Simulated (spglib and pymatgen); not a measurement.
```cif
data_Eu4Ga12Ni8
_chemical_formula_sum 'Eu4 Ga12 Ni8'
_space_group_name_H-M_alt 'Cmcm'
_space_group_IT_number 63
_space_group_name_Hall '-C 2c 2'
_cell_length_a 10.00867
_cell_length_b 7.75806
_cell_length_c 5.09058
_cell_angle_alpha 90.000
_cell_angle_beta 90.000
_cell_angle_gamma 90.000
loop_
_atom_site_label
_atom_site_type_symbol
_atom_site_symmetry_multiplicity
_atom_site_Wyckoff_symbol
_atom_site_fract_x
_atom_site_fract_y
_atom_site_fract_z
_atom_site_occupancy
Eu1 Eu 4 c 0.00000 0.65501 0.25000 1
Ga1 Ga 4 c 0.00000 0.06078 0.25000 1
Ga2 Ga 8 g 0.19350 0.27847 0.25000 1
Ni1 Ni 8 e 0.20369 0.00000 0.00000 1
```

Problem. Decompose the zone-centre vibrations into irreducible representations and say which are IR or Raman active.

Solution. Point group mmm, 12 atoms in the primitive cell, 36 modes. Γ = 5Ag + 6B1g + 3B2g + 4B3g + 2Au + 5B1u + 6B2u + 5B3u. Acoustic: B1u + B2u + B3u. IR active: 4B1u + 5B2u + 4B3u. Raman active: 5Ag + 6B1g + 3B2g + 4B3g. Silent: 2Au. (Labels as in phonopy's character tables, standard setting.)

The structure is the DFT-relaxed one (GGA, GGA+U or r2SCAN) of Materials Project entry mp-1102481. (spglib and pymatgen; tolerance 0.01 Å.)
